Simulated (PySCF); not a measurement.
Gas-phase reaction: 2 Si2H6 = i-Si4H10 + H2

Energies from PySCF, thermal terms from the rigid-rotor harmonic-oscillator model, ideal gas at 1 bar. † marks an energy on the PBE0/def2-TZVP geometry and frequencies; other levels use their own. MP2 and CCSD(T) freeze the core. 6-31G* has spherical d functions here. All species are closed-shell singlets. B3LYP is the form with VWN-RPA correlation. MP2 isn't extrapolated to the basis-set limit; its ΔH°(298 K) is -0.1 kJ in def2-SVP and -6.2 kJ in def2-TZVPP. CCSD(T) isn't extrapolated to the basis-set limit. The harmonic model lacks anharmonicity and excited electronic states, which grow with temperature; levels with a mode under 35 cm⁻¹ are left out. Internal rotation in Si2H6, i-Si4H10 is treated as a harmonic vibration of one conformer, which makes the entropy rough.

| level | ΔE electronic, kJ | ΔH°(298 K), kJ | ΔS°(298 K), J/K | ΔG°(1400 K), kJ |
|---|---|---|---|---|
| B3LYP/6-31G* | 15 | 11 | -7 | 1 |
| CCSD(T)/def2-SVP† | 10 | 6 | -9 | -1 |
| MP2/def2-SVP† | 4 | 0 | -9 | -7 |
| MP2/def2-TZVPP† | -2 | -6 | -9 | -13 |
| PBE/def2-SVP | 0 | -4 | -10 | -8 |
| PBE0/def2-TZVP | 1 | -3 | -9 | -9 |
| r2SCAN/def2-TZVP† | -4 | -8 | -9 | -15 |
| ωB97M-V/def2-TZVP† | 6 | 2 | -9 | -5 |
ΔH° is lowest at r2SCAN/def2-TZVP† and highest at B3LYP/6-31G*. No reference value is set beside these.
